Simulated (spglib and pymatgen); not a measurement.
**Ce(SnPd)₂ in P4/nmm**

Space group P4/nmm, origin choice 1 (No. 129); a = b = 4.578 Å, c = 10.735 Å, α = β = γ = 90.00°

```
atom  site  symmetry       x       y       z
----  ----  --------  ------  ------  ------
Ce      2c       4mm  0.0000  0.5000  0.2444
Sn      2b      -4m2  0.5000  0.5000  0.5000
Sn      2c       4mm  0.5000  0.0000  0.1273
Pd      2a      -4m2  0.0000  0.0000  0.0000
Pd      2c       4mm  0.5000  0.0000  0.3697
```

All Pd atoms are moved by 0.15 Å along [111], the rest is kept.

Question: Which space group has the crystal after this change?

Answer: Monoclinic, point group m (order 2, from 16), Pearson symbol mS20. Geometry alone; nothing is said of energy. Sites in one of the equivalent settings:

Space group Cm (No. 8); a = b = 6.4740 Å, c = 10.7349 Å, α = β = γ = 90.00°

```csv
atom,site,symmetry,x,y,z
Ce,2a,m,0.0000,0.5000,0.2444
Ce,2a,m,0.0000,0.0000,0.7556
Sn,4b,1,0.2500,0.2500,0.5000
Sn,2a,m,0.0000,0.5000,0.8727
Sn,2a,m,0.0000,0.0000,0.1273
Pd,4b,1,0.2620,0.2500,0.0120
Pd,2a,m,0.0120,0.5000,0.6423
Pd,2a,m,0.0120,0.0000,0.3817
```

The structure is the DFT-relaxed one (GGA, GGA+U or r2SCAN) of Materials Project entry mp-1080026. Analysis: spglib and pymatgen, 0.01 Å.
